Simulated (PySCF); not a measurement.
SiF3Cl, SMILES F[Si](F)(Cl)F. Atoms are numbered in the order given.

```xyz
5

F     -1.2946     0.7474     0.8909
Si     0.0000     0.0000     0.3321
F      0.0000    -1.4948     0.8909
F      1.2946     0.7474     0.8909
Cl     0.0000     0.0000    -1.6884
```

Geometry optimised at B3LYP-D3(BJ)/def2-SVP.

All values below come from r2SCAN/def2-TZVP (PySCF).

Atomic charges (e):

| atom | IAO | Mulliken | meta-Löwdin | Löwdin |
|---|---|---|---|---|
| F1 | -0.51 | -0.28 | -0.47 | 0.04 |
| Si2 | 1.81 | 1.00 | 1.67 | -0.45 |
| F3 | -0.51 | -0.28 | -0.47 | 0.04 |
| F4 | -0.51 | -0.28 | -0.47 | 0.04 |
| Cl5 | -0.27 | -0.17 | -0.24 | 0.32 |

Computed Mayer and Wiberg (Löwdin basis) orders of the bonds:
| bond | Mayer | Wiberg |
|---|---|---|
| F1–Si2 | 1.16 | 1.75 |
| Si2–F3 | 1.16 | 1.75 |
| Si2–F4 | 1.16 | 1.75 |
| Si2–Cl5 | 1.26 | 1.93 |
